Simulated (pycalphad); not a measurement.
All values are pycalphad results on the COST 507 light-alloy database (1999) (1 atm), not direct measurements. The data set is of 1999 and partly superseded. Amounts are mole fractions of atoms.

Question: Give the equilibrium state of W-26.25Al (wt.%) at 1175 K.

Answer: 
```
T = 1175.00 K, P = 101325 Pa, N = 1 mol of atoms
G = -62607 J/mol, H = 15055 J/mol, S = 66.10 J/(mol K)  (SER reference)
chemical potentials (J/mol): W -57744, Al -64613
phase             fraction       x(W)      x(Al)
AL4W                0.8687     0.2000     0.8000
BCC_A2              0.1313     0.9009     0.0991
```

Question: Give the equilibrium state of W-26.25Al (wt.%) at 1925 K.

Answer: AL2W, fraction 0.546, with 22.7 Al wt.%; LIQUID, fraction 0.454, with 31.5 Al wt.%.

Database names, with the compositions (at.%) that they take in these runs: AL2W: Al 67 W 33; AL4W: Al 80 W 20. BCC_A2 is bcc.
